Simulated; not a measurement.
H2Al, doublet, geometry from GFN2-xTB (such geometries of metal compounds can be far from the true shape) (the spin is typed, not shown lowest); SC-NEVPT2/cc-pVDZ, CASSCF(3,4).

Input for the program:
Input for the program:
```yaml
crystal:
  periodic: [false, false, false]
  atoms:
    - {symbol: Al, position_ang: [0.08678662, 0.02097042, 0.06875114]}
    - {symbol: H, position_ang: [-0.29250826, -1.44193017, -0.39149729]}
    - {symbol: H, position_ang: [-0.83571780, 1.16931473, -0.50226752]}
basis:
  gaussian:
    orbitals: cc-pVDZ
correlation: {method: sc_nevpt2, electrons: all, active_space: {window: {electrons: 3, orbitals: 4}}}
magnetization: {spin_polarized: false, initial_magnetization: 1}
```

It wrote (shortened):

```
Functional definition: HF
266 factors; integrals over basis functions are off by at most 1.1e-3 eV
mean field evaluation 1: about -6612.4486 eV, gradient 6.8e0 eV
mean field evaluation 2: about -6612.4498 eV, gradient 6.8e0 eV
mean field evaluation 4: about -6613.0344 eV, gradient 3.3e-1 eV
mean field evaluation 8: about -6613.0367 eV, gradient 1.7e-4 eV
mean field -6613.03667502 eV, -243.0246153297 hartree, gradient 2.1e-6 eV, S^2 0.750000; 0 other end points of the search recorded, 0 dependent functions left out
reference -6613.03667502 eV, -243.0246153297 hartree; 8, 7 occupied and 20, 21 virtual orbitals, 266 factors
state -6613.56490847 eV, -243.0440275511 hartree
state -6613.56490847 eV, -243.0440275511 hartree; corrected -6614.75749054 eV, -243.0878541336 hartree
Total energy: -6614.75749054 eV, -243.0878541336 hartree
```
